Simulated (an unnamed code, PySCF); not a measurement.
Isomers of H4Si2: 1 is [SiH2]=[SiH2], 2 is [SiH][SiH3]; one conformer of each (the lowest of an xTB search), B3LYP-D3(BJ)/def2-TZVP minima.
Isomer 1 (charge 0, multiplicity 1):
```csv
atom,x (Å),y (Å),z (Å)
Si,1.0552,-0.0018,0.2275
Si,-1.0552,0.0019,-0.2275
H,1.8370,1.2382,0.0360
H,1.8489,-1.2203,-0.0391
H,-1.8489,1.2202,0.0391
H,-1.8369,-1.2382,-0.0360
```
Isomer 2 (charge 0, multiplicity 1):
```tsv
atom	x (Å)	y (Å)	z (Å)
Si	1.6749	-0.7839	-0.3982
Si	-0.5832	-0.0484	-0.0726
H	2.1351	0.4154	0.4211
H	-0.7407	1.3264	-0.6232
H	-0.8803	0.0040	1.3858
H	-1.6058	-0.9135	-0.7130
```

No zero-point or thermal terms.

Correlated levels freeze the cores. CBS: X⁻³ extrapolation of the correlation energy, Hartree–Fock from the larger set. Rows in 3-21G, 6-31G* carry no dispersion term and start afresh at each structure (6-31G* with six Cartesian d functions).

Programs: unnamed code; PySCF for 3-21G rows, 6-31G* rows, the dispersion terms. Each number belongs to the level named beside it.

| level | electronic energy of isomer 2 less that of isomer 1 (kJ/mol) |
|---|---|
| HF/cc-pV(D+d)Z | -7.2 |
| PBE-D4/def2-TZVPP | 41.1 |
| BLYP-D3(BJ)/def2-TZVPP | 33.5 |
| B3LYP/3-21G | 37.3 |
| M06-2X/6-31G* | 16.7 |
| CAM-B3LYP/def2-TZVPP | (withheld) |
| CAM-B3LYP-D3(BJ)/def2-TZVPP | 20.4 |
| CCSD/cc-pV(Q+d)Z | 20.8 |
| CCSD(T)/CBS(cc-pV(T+d)Z, cc-pV(Q+d)Z) | (withheld) |

Q: Fill in the missing entries.

A: 
- CAM-B3LYP/def2-TZVPP, electronic energy of isomer 2 less that of isomer 1 (kJ/mol): 19.6
- CCSD(T)/CBS(cc-pV(T+d)Z, cc-pV(Q+d)Z), electronic energy of isomer 2 less that of isomer 1 (kJ/mol): 32.2
